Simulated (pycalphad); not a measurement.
Computed with pycalphad from the COST 507 light-alloy database (1999), at 1 atm. These are 1990s assessments: newer ones move some temperatures and phases. Amounts are mole fractions of atoms.

Problem. Give the equilibrium state of Sn-6.887Zn (wt.%) at 147 °C.

Solution. bct (Sn), fraction 0.885, with 0.24 Zn wt.%; hcp (Zn), fraction 0.115, with 99.97 Zn wt.%.
